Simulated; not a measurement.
Reaction (SMILES): N#CC#N + 2 C (CH4) → 2 N#C (CHN) [formonitrile] + CC (C2H6) [ethane]

Property: bond separation energy (enthalpy at 298 K), in kcal/mol. Terms: 6-311+G** with 5d; no spin-orbit coupling; non-relativistic; six Cartesian d functions in 6-31G* and its kin unless marked 5d; LANL2DZ all-electron up to Ne. Ab initio and DFT rows: single points at B3LYP-D3(BJ) geometries, with unscaled harmonic terms from B3LYP/6-31G* at its own minima. The Hartree-Fock reference of N#CC#N is unstable towards a lower, spin-broken solution.

Measured values: Active Thermochemical Tables 1.112 (ions: stationary electron), as tabulated in the package chemicals; they hold spin-orbit and core effects, anharmonicity. 

Value to compare with, the measured value: 3.3 kcal/mol.

```csv
level,program,bond separation energy (enthalpy at 298 K) (kcal/mol),error
HF/STO-3G,unnamed code,9.8,6.5
HF/3-21G,unnamed code,9.3,6.0
HF/LANL2DZ,unnamed code,4.8,1.5
HF/6-31G*,unnamed code,1.0,-2.3
HF/6-311+G**,unnamed code,-1.2,-4.5
```

3 of the 5 habitual levels lie above the measured value; their mean absolute error is 4.2 kcal/mol, the median 4.5.

The sets are all those run for this method; left out are runs that failed, that the program found above a lower state of the same kind, or whose <S^2> lies over 0.5 above the pure value.
